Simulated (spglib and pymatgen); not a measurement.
Space group P-62m (No. 189); a = b = 6.205 Å, c = 3.644 Å, α = β = 90.00°, γ = 120.00°

```csv
atom,site,symmetry,x,y,z
Cr,3g,m2m,0.4069,0.4069,0.5000
Ni,3f,m2m,0.0000,0.2536,0.0000
As,2c,-6..,0.3333,0.6667,0.0000
As,1b,-62m,0.0000,0.0000,0.5000
```

### Question
List all atoms of the conventional cell.

### Answer
9 atoms, in fractional coordinates:

```csv
atom,x,y,z
Cr,0.0000,0.5931,0.5000
Cr,0.4069,0.4069,0.5000
Cr,0.5931,0.0000,0.5000
Ni,0.0000,0.2536,0.0000
Ni,0.2536,0.0000,0.0000
Ni,0.7464,0.7464,0.0000
As,0.3333,0.6667,0.0000
As,0.6667,0.3333,0.0000
As,0.0000,0.0000,0.5000
```

Structure: Materials Project mp-4989, relaxed with DFT. By spglib and pymatgen, symprec 0.01 Å.
